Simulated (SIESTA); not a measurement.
SIESTA 5.4.2, DFT, PBE, numerical atomic orbitals DZP, PseudoDojo PBE standard norm-conserving (rewritten from UPF to PSML): BaSnHgS4 (from the phase in space group 40, mp-555954) (S8Sn2Ba2Hg2), 14 atoms. Basis and mesh were picked for this test and aren't claimed converged.

| Property | Result |
|---|---|
| cell | 11.09, 6.47, 6.47 Å; 117.2, 90, 90° |
| task | scf |
| k mesh | 2×4×4 |
| PAO.BasisSize | DZP |
| PAO.EnergyShift | 0.01 Ry |
| MeshCutoff | 300 Ry |
| ElectronicTemperature | 300 K |
| MaxSCFIterations | 200 |
| SCF.DM.Tolerance | 0.0001 |
| Diag.ParallelOverK | true |
| SolutionMethod | diagon (default) |
| Diag.Algorithm | Divide-and-Conquer (default) |
| SCF.H.Tolerance | 0.001 eV (default) |
| k-points | 23 |
| basis orbitals | 196 |
| electrons | 136 |
| real-space mesh | 120×60×60 |

Settings of this run: SCF.Mixer.Method = linear, SCF.Mixer.Weight = 0.25, SCF.Mixer.History = 6, SCF.Mix = Hamiltonian, SCF.Mix.First = true, SCF.Mixer.Restart = 0; 2 ranks.

```
iteration   FreeEng (eV)     dDmax  dHmax (eV)
---------  -------------  --------  ----------
1          -17007.751782  1.380313   75.695973
2          -17268.156558  1.806561   11.141315
3          -17275.127577  0.689848    3.755450
4          -17276.015957  0.231475    1.604710
5          -17276.159298  0.086838    0.876710
6          -17276.193075  0.036409    0.515022
7          -17276.204345  0.017032    0.318100
8          -17276.208877  0.008771    0.202955
9          -17276.210854  0.004853    0.132468
10         -17276.211753  0.002811    0.088808
11         -17276.212173  0.001670    0.061213
12         -17276.212372  0.001004    0.042235
13         -17276.212469  0.000605    0.029163
14         -17276.212517  0.000445    0.020149
15         -17276.212541  0.000348    0.014554
16         -17276.212553  0.000270    0.010599
17         -17276.212559  0.000210    0.007729
18         -17276.212562  0.000162    0.005643
19         -17276.212564  0.000125    0.004124
20         -17276.212565  0.000096    0.003017
21         -17276.212565  0.000074    0.002209
22         -17276.212566  0.000056    0.001619
23         -17276.212566  0.000043    0.001187
24         -17276.212566  0.000033    0.000871
```

It converged after 24 SCF iterations.

Problem. Which change of one setting makes this cycle converge in far fewer steps?

Solution. This is not unique; one that fits is SCF.Mixer.Method = Broyden (12 SCF iterations), all else kept. The first change moves the result by: energy equal as printed, forces (largest component) 0.10 meV/Å, pressure under 0.001 GPa. Counts are of single runs.
